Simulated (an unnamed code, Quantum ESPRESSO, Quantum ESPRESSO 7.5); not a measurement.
## C4 chain between two Al chains: ballistic transmission

Wanted: the transmission near the Fermi level and the conductance of this junction: C4 chain between two Al chains.

Method: plane-wave DFT, LDA, GBRV ultrasoft pseudopotentials (cross-check by the unnamed code with PAW datasets), in Quantum ESPRESSO 7.5.

### Step 1. Starting point

The cell holds 16 atoms: 12 Al and 4 C. Cell: a = 7.500 Å, b = 7.500 Å, c = 33.711 Å, α = 90.0°, β = 90.0°, γ = 90.0°. Regions: left lead, 6 atoms (6 Al); channel, 4 atoms (4 C); right lead, 6 atoms (6 Al). Vacuum lies along a and b. The structure is stacked along c, and the current runs across the ab planes.

### Step 2. Ground state

One periodic cell holds a stretch of lead, the junction and more lead; the atoms stay as built.

Input file scf.in:

```
&control
  prefix = 'scf'
  outdir = './out'
  pseudo_dir = './pseudo'
  calculation = 'scf'
  tprnfor = .true.
/
&system
  ibrav = 0
  nat = 16
  ntyp = 2
  ecutwfc = 34
  ecutrho = 170
  occupations = 'smearing'
  smearing = 'mv'
  degauss = 0.01
/
&electrons
  conv_thr = 1e-07
  mixing_beta = 0.25
  electron_maxstep = 120
  mixing_mode = 'local-TF'
/
ATOMIC_SPECIES
  Al  26.9815  al_lda_v1.uspp.F.UPF
  C   12.0110  c_lda_v1.2.uspp.F.UPF
CELL_PARAMETERS angstrom
  7.50000000000000 0.00000000000000 0.00000000000000
  0.00000000000000 7.50000000000000 0.00000000000000
  0.00000000000000 0.00000000000000 33.71080000000000
ATOMIC_POSITIONS crystal
  Al  0.500000000000 0.500000000000 0.000000000000
  Al  0.500000000000 0.500000000000 0.071193801393
  Al  0.500000000000 0.500000000000 0.142387602786
  Al  0.500000000000 0.500000000000 0.213581404179
  Al  0.500000000000 0.500000000000 0.284775205572
  Al  0.500000000000 0.500000000000 0.355969006965
  C   0.500000000000 0.500000000000 0.408041339867
  C   0.500000000000 0.500000000000 0.444528163081
  C   0.500000000000 0.500000000000 0.484278035526
  C   0.500000000000 0.500000000000 0.520764858740
  Al  0.500000000000 0.500000000000 0.572837191642
  Al  0.500000000000 0.500000000000 0.644030993035
  Al  0.500000000000 0.500000000000 0.715224794428
  Al  0.500000000000 0.500000000000 0.786418595821
  Al  0.500000000000 0.500000000000 0.857612397214
  Al  0.500000000000 0.500000000000 0.928806198607
K_POINTS automatic
  1 1 3 0 0 0
```

Command:

```bash
> OMP_NUM_THREADS=1 mpirun -n 2 pw.x -nk 1 -in scf.in > scf.out
```

Log:

```text
Program PWSCF v.7.5 starts
[citation notice left out]

     Parallel version (MPI & OpenMP), running on       2 processor cores
     Number of MPI processes:                 2
     Threads/MPI process:                     1

     MPI processes distributed on     1 nodes
[...]
Current dimensions of program PWSCF are:
     Max number of different atomic species (ntypx) = 10
     Max number of k-points (npk) =  40000
     Max angular momentum in pseudopotentials (lmaxx) =  4
     Message from routine setup:
     using ibrav=0 with symmetry is DISCOURAGED, use correct ibrav instead

     R & G space division:  proc/nbgrp/npool/nimage =       2
     Subspace diagonalization in iterative solution of the eigenvalue problem:
     a serial algorithm will be used

     Parallelization info
     --------------------
     sticks:   dense  smooth     PW     G-vecs:    dense   smooth      PW
     Min        1354    1088    276               239592   171336   21822
     Max        1355    1089    277               239613   171349   21833
     Sum        2709    2177    553               479205   342685   43655

     Using Slab Decomposition

     bravais-lattice index     =            0
     lattice parameter (alat)  =      14.1729  a.u.
     unit-cell volume          =   12796.4112 (a.u.)^3
     number of atoms/cell      =           16
     number of atomic types    =            2
     number of electrons       =        52.00
     number of Kohn-Sham states=           31
     kinetic-energy cutoff     =      34.0000  Ry
     charge density cutoff     =     170.0000  Ry
     scf convergence threshold =      1.0E-07
     mixing beta               =       0.2500
     number of iterations used =            8  local-TF  mixing
     Exchange-correlation= SLA  PZ   NOGX NOGC
                           (   1   1   0   0   0   0   0)

     celldm(1)=  14.172946  celldm(2)=   0.000000  celldm(3)=   0.000000
     celldm(4)=   0.000000  celldm(5)=   0.000000  celldm(6)=   0.000000

     crystal axes: (cart. coord. in units of alat)
               a(1) = (   1.000000   0.000000   0.000000 )
               a(2) = (   0.000000   1.000000   0.000000 )
               a(3) = (   0.000000   0.000000   4.494773 )

     reciprocal axes: (cart. coord. in units 2 pi/alat)
               b(1) = (  1.000000  0.000000  0.000000 )
               b(2) = (  0.000000  1.000000  0.000000 )
               b(3) = (  0.000000  0.000000  0.222481 )

     PseudoPot. # 1 for Al read from file:
     ./pseudo/al_lda_v1.uspp.F.UPF
     Pseudo is Ultrasoft + core correction, Zval =  3.0
     Generated by new atomic code, or converted to UPF format
     Using radial grid of  893 points,  3 beta functions with:
                l(1) =   0
                l(2) =   1
                l(3) =   2
     Q(r) pseudized with  8 coefficients,  rinner =    0.900   0.900   0.900
                                                       0.900   0.900

     PseudoPot. # 2 for C  read from file:
     ./pseudo/c_lda_v1.2.uspp.F.UPF
     Pseudo is Ultrasoft + core correction, Zval =  4.0
     Generated by new atomic code, or converted to UPF format
     Using radial grid of  721 points,  4 beta functions with:
                l(1) =   0
                l(2) =   0
                l(3) =   1
                l(4) =   1
     Q(r) pseudized with  8 coefficients,  rinner =    1.100   1.100   1.100

     atomic species   valence    mass     pseudopotential
     Al                3.00    26.98150     Al( 1.00)
     C                 4.00    12.01100     C ( 1.00)

      8 Sym. Ops. (no inversion) found

   Cartesian axes

     site n.     atom                  positions (alat units)
         1        Al     tau(   1) = (   0.5000000   0.5000000   0.0000000  )
         2        Al     tau(   2) = (   0.5000000   0.5000000   0.3200000  )
         3        Al     tau(   3) = (   0.5000000   0.5000000   0.6400000  )
         4        Al     tau(   4) = (   0.5000000   0.5000000   0.9600000  )
         5        Al     tau(   5) = (   0.5000000   0.5000000   1.2800000  )
         6        Al     tau(   6) = (   0.5000000   0.5000000   1.6000000  )
         7        C      tau(   7) = (   0.5000000   0.5000000   1.8340533  )
         8        C      tau(   8) = (   0.5000000   0.5000000   1.9980533  )
         9        C      tau(   9) = (   0.5000000   0.5000000   2.1767200  )
        10        C      tau(  10) = (   0.5000000   0.5000000   2.3407200  )
        11        Al     tau(  11) = (   0.5000000   0.5000000   2.5747733  )
        12        Al     tau(  12) = (   0.5000000   0.5000000   2.8947733  )
        13        Al     tau(  13) = (   0.5000000   0.5000000   3.2147733  )
        14        Al     tau(  14) = (   0.5000000   0.5000000   3.5347733  )
        15        Al     tau(  15) = (   0.5000000   0.5000000   3.8547733  )
        16        Al     tau(  16) = (   0.5000000   0.5000000   4.1747733  )

     number of k points=     2  Marzari-Vanderbilt smearing, width (Ry)=  0.0100
                       cart. coord. in units 2pi/alat
        k(    1) = (   0.0000000   0.0000000   0.0000000), wk =   0.6666667
        k(    2) = (   0.0000000   0.0000000   0.0741602), wk =   1.3333333

     Dense  grid:   479205 G-vectors     FFT dimensions: (  60,  60, 270)

     Smooth grid:   342685 G-vectors     FFT dimensions: (  54,  54, 240)

     Estimated max dynamical RAM per process >     562.43 MB

     Estimated total dynamical RAM >       1.10 GB

     Initial potential from superposition of free atoms

     starting charge      51.9736, renormalised to      52.0000

     negative rho (up, down):  2.848E-06 0.000E+00
     Starting wfcs are   64 randomized atomic wfcs

     total cpu time spent up to now is        3.2 secs

     per-process dynamical memory:   170.2 Mb

     Self-consistent Calculation

     iteration #  1     ecut=    34.00 Ry     beta= 0.25
     Davidson diagonalization with overlap
     ethr =  1.00E-02,  avg # of iterations =  2.0

     total cpu time spent up to now is        9.5 secs

     total energy              =    -123.98885257 Ry
     estimated scf accuracy    <       6.87594227 Ry

     iteration #  2     ecut=    34.00 Ry     beta= 0.25
[...]
negative rho (up, down):  2.686E-06 0.000E+00

[...]
total energy              =    -122.85096220 Ry
     estimated scf accuracy    <       5.18742913 Ry

     iteration #  3     ecut=    34.00 Ry     beta= 0.25
[...]
total energy              =    -123.52853935 Ry
     estimated scf accuracy    <       0.54875573 Ry

     iteration #  4     ecut=    34.00 Ry     beta= 0.25
[...]
total energy              =    -123.52070103 Ry
     estimated scf accuracy    <       0.23944003 Ry

     iteration #  5     ecut=    34.00 Ry     beta= 0.25
[...]
negative rho (up, down):  4.032E-06 0.000E+00

[...]
total energy              =    -123.45838890 Ry
     estimated scf accuracy    <       0.47863646 Ry

     iteration #  6     ecut=    34.00 Ry     beta= 0.25
[...]
negative rho (up, down):  3.325E-04 0.000E+00

[...]
total energy              =    -123.52244481 Ry
     estimated scf accuracy    <       0.12474229 Ry

     iteration #  7     ecut=    34.00 Ry     beta= 0.25
[...]
negative rho (up, down):  6.221E-04 0.000E+00

[...]
total energy              =    -123.50400055 Ry
     estimated scf accuracy    <       0.10415977 Ry

     iteration #  8     ecut=    34.00 Ry     beta= 0.25
[...]
negative rho (up, down):  2.368E-04 0.000E+00

[...]
total energy              =    -123.51120500 Ry
     estimated scf accuracy    <       0.01861666 Ry

     iteration #  9     ecut=    34.00 Ry     beta= 0.25
[...]
negative rho (up, down):  6.750E-05 0.000E+00

[...]
total energy              =    -123.51261970 Ry
     estimated scf accuracy    <       0.00435219 Ry

     iteration # 10     ecut=    34.00 Ry     beta= 0.25
[...]
negative rho (up, down):  5.691E-05 0.000E+00

[...]
total energy              =    -123.51299741 Ry
     estimated scf accuracy    <       0.00518498 Ry

     iteration # 11     ecut=    34.00 Ry     beta= 0.25
[...]
negative rho (up, down):  2.275E-05 0.000E+00

[...]
total energy              =    -123.51333228 Ry
     estimated scf accuracy    <       0.00140876 Ry

     iteration # 12     ecut=    34.00 Ry     beta= 0.25
[...]
negative rho (up, down):  4.699E-05 0.000E+00

[...]
total energy              =    -123.51336601 Ry
     estimated scf accuracy    <       0.00188121 Ry

     iteration # 13     ecut=    34.00 Ry     beta= 0.25
[...]
negative rho (up, down):  3.413E-05 0.000E+00

[...]
total energy              =    -123.51359668 Ry
     estimated scf accuracy    <       0.00034778 Ry

     iteration # 14     ecut=    34.00 Ry     beta= 0.25
[...]
negative rho (up, down):  1.144E-04 0.000E+00

[...]
total energy              =    -123.51367230 Ry
     estimated scf accuracy    <       0.00006262 Ry

[...]
iteration # 20     ecut=    34.00 Ry     beta= 0.25
[...]
negative rho (up, down):  2.076E-04 0.000E+00

[...]
total energy              =    -123.51369496 Ry
     estimated scf accuracy    <       0.00000220 Ry

     iteration # 21     ecut=    34.00 Ry     beta= 0.25
[...]
negative rho (up, down):  2.191E-04 0.000E+00

[...]
total energy              =    -123.51369513 Ry
     estimated scf accuracy    <       0.00000201 Ry

     iteration # 22     ecut=    34.00 Ry     beta= 0.25
[...]
negative rho (up, down):  2.053E-04 0.000E+00

[...]
total energy              =    -123.51369476 Ry
     estimated scf accuracy    <       0.00000191 Ry

     iteration # 23     ecut=    34.00 Ry     beta= 0.25
[...]
negative rho (up, down):  2.073E-04 0.000E+00

[...]
total energy              =    -123.51369507 Ry
     estimated scf accuracy    <       0.00000082 Ry

     iteration # 24     ecut=    34.00 Ry     beta= 0.25
[...]
negative rho (up, down):  1.961E-04 0.000E+00

[...]
total energy              =    -123.51369497 Ry
     estimated scf accuracy    <       0.00000052 Ry

     iteration # 25     ecut=    34.00 Ry     beta= 0.25
[...]
negative rho (up, down):  2.254E-04 0.000E+00

[...]
total energy              =    -123.51369504 Ry
     estimated scf accuracy    <       0.00000091 Ry

     iteration # 26     ecut=    34.00 Ry     beta= 0.25
[...]
negative rho (up, down):  2.309E-04 0.000E+00

[...]
total energy              =    -123.51369510 Ry
     estimated scf accuracy    <       0.00000014 Ry

     iteration # 27     ecut=    34.00 Ry     beta= 0.25
[...]
negative rho (up, down):  2.270E-04 0.000E+00

[...]
End of self-consistent calculation

          k = 0.0000 0.0000 0.0000 ( 42799 PWs)   bands (ev):

   -18.4228 -16.7839 -14.0317 -10.2228  -9.9298  -9.1108  -8.9585  -8.6874
    -8.3858  -7.9718  -7.6374  -7.6374  -7.5041  -6.9313  -6.3147  -5.6176
    -5.5100  -5.5100  -4.9270  -4.2940  -3.0953  -3.0953  -2.9561  -2.9561
    -2.8937  -2.8937  -2.5017  -2.5017  -2.4154  -2.4154  -1.7030

          k = 0.0000 0.0000 0.0742 ( 42878 PWs)   bands (ev):

   -18.4228 -16.7839 -14.0317 -10.2228  -9.9298  -9.1124  -8.9537  -8.6961
    -8.3745  -7.9833  -7.6374  -7.6374  -7.4934  -6.9407  -6.3068  -5.6241
    -5.5100  -5.5100  -4.9222  -4.2962  -3.0835  -3.0835  -3.0094  -3.0094
    -2.8043  -2.8043  -2.6457  -2.6457  -2.2391  -2.2391  -1.9830

     the Fermi energy is    -2.7326 ev

!    total energy              =    -123.51369510 Ry
     estimated scf accuracy    <       0.00000003 Ry
     smearing contrib. (-TS)   =       0.00311001 Ry
     internal energy E=F+TS    =    -123.51680511 Ry

     The total energy is F=E-TS. E is the sum of the following terms:
     one-electron contribution =    -182.21224456 Ry
     hartree contribution      =      97.78907356 Ry
     xc contribution           =     -62.13316742 Ry
     ewald contribution        =      23.03953331 Ry

     convergence has been achieved in  27 iterations

     negative rho (up, down):  2.270E-04 0.000E+00

     Forces acting on atoms (cartesian axes, Ry/au):

     atom    1 type  1   force =     0.00000000    0.00000000   -0.00084659
     atom    2 type  1   force =     0.00000000    0.00000000   -0.00088836
     atom    3 type  1   force =     0.00000000    0.00000000    0.00311145
     atom    4 type  1   force =     0.00000000    0.00000000    0.00838967
     atom    5 type  1   force =     0.00000000    0.00000000   -0.00414167
     atom    6 type  1   force =     0.00000000    0.00000000   -0.08300714
     atom    7 type  2   force =     0.00000000    0.00000000    0.01818023
     atom    8 type  2   force =     0.00000000    0.00000000    0.09416557
     atom    9 type  2   force =     0.00000000    0.00000000   -0.09416380
     atom   10 type  2   force =     0.00000000    0.00000000   -0.01817945
     atom   11 type  1   force =     0.00000000    0.00000000    0.08301100
     atom   12 type  1   force =     0.00000000    0.00000000    0.00413010
     atom   13 type  1   force =     0.00000000    0.00000000   -0.00839115
     atom   14 type  1   force =     0.00000000    0.00000000   -0.00310630
     atom   15 type  1   force =     0.00000000    0.00000000    0.00089645
     atom   16 type  1   force =     0.00000000    0.00000000    0.00084000

     Total force =     0.179926     Total SCF correction =     0.000230

[...]
=------------------------------------------------------------------------------=
   JOB DONE.
=------------------------------------------------------------------------------=
```

Run time: 2.4 min. Hardware: 2 MPI ranks of Arm Neoverse V1, shared host; peak memory 1.1 GiB; 4.7 min of CPU time.

Numbers from this step:

```
free energy  : -1680.4894 eV
Fermi energy : -2.733 eV
```

The program's own clock; routines nest. Time by routine:

```tsv
routine	wall time (s)	calls
PWSCF	142	1
electrons	137.2	1
c_bands	65.75	27
cegterg	63.92	54
h_psi	51.21	182
fftw	45.76	9436
vloc_psi	40.36	182
mix_rho	30.89	27
sum_band	25.88	27
ffts	18.65	2619
newd	13.78	28
calbec	7.89	244
add_vuspsi	5.37	182
s_psi	5.34	182
```

The run needed 27 iterations to bring the estimated error under 1e-07 Ry; the largest force on any atom, held or free, is 2.42 eV/Å.

(Part 1 of 4 ends here.)

[Logs are printed without paths, hosts, clocks, repeated set-up lines and the standing remarks that a program may print on its own settings, such as how far it seeks lower states.]

[Hosts, paths, dates, database ids (printed as entryN), source tags and the programs' standing remarks are cut or masked in the printed files.]

[Maps of the electrostatic potential energy from the unnamed code leave out the sawtooth potential of an applied field or a dipole correction, so their vacuum need not be flat; planar profiles and work functions include it.]
